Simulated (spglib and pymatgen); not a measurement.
## K₂NiHgF₆: a form to analyse

A powder of K2NiHgF6 is cubic.

Simulated powder pattern, Mo Kα, λ = 0.71073 Å (kinematic, ideal powder, no thermal factors, no anomalous dispersion; the 18 strongest lines at most, above 1 %, up to 2θ = 45°):

```json
[
 {"2θ (°)": "8.16", "I/Imax (%)": "30"},
 {"2θ (°)": "9.43", "I/Imax (%)": "59"},
 {"2θ (°)": "13.35", "I/Imax (%)": "100"},
 {"2θ (°)": "15.66", "I/Imax (%)": "27"},
 {"2θ (°)": "18.92", "I/Imax (%)": "44"},
 {"2θ (°)": "20.63", "I/Imax (%)": "17"},
 {"2θ (°)": "21.17", "I/Imax (%)": "31"},
 {"2θ (°)": "23.22", "I/Imax (%)": "45"},
 {"2θ (°)": "24.65", "I/Imax (%)": "9.5"},
 {"2θ (°)": "26.88", "I/Imax (%)": "29"},
 {"2θ (°)": "28.13", "I/Imax (%)": "9.7"},
 {"2θ (°)": "28.54", "I/Imax (%)": "16"},
 {"2θ (°)": "30.12", "I/Imax (%)": "22"},
 {"2θ (°)": "33.07", "I/Imax (%)": "9.6"},
 {"2θ (°)": "35.81", "I/Imax (%)": "25"},
 {"2θ (°)": "36.79", "I/Imax (%)": "9.0"},
 {"2θ (°)": "40.80", "I/Imax (%)": "12"},
 {"2θ (°)": "43.12", "I/Imax (%)": "11"}
]
```

Q: What lattice and cell parameters give these lines?

A: With 1/d² = (h² + k² + l²)/a², the values of sin²θ stand in the ratios 3 : 4 : 8 : 11 : 16 : 19 : 20 : 24 : 27 : 32 : 35 : 36 : 40 : 48 : 56 : 59 : 72 : 80. Centring F, a = 8.6504 Å, b = 8.6504 Å, c = 8.6504 Å, α = 90.00°, β = 90.00°, γ = 90.00°. Lines: 8.16° (111), 9.43° (200), 13.35° (220), 15.66° (311), 18.92° (400), 20.63° (331), 21.17° (420), 23.22° (422), 24.65° (511)+(333), 26.88° (440), 28.13° (531), 28.54° (442)+(600), 30.12° (620), 33.07° (444), 35.81° (642), 36.79° (731)+(553), 40.80° (822)+(660), 43.12° (840). The structure behind the pattern has space group Fm-3m (No. 225); the lines alone need not fix it.

The structure is the DFT-relaxed one (GGA, GGA+U or r2SCAN) of Materials Project entry mp-1112157. (spglib and pymatgen; tolerance 0.01 Å.)
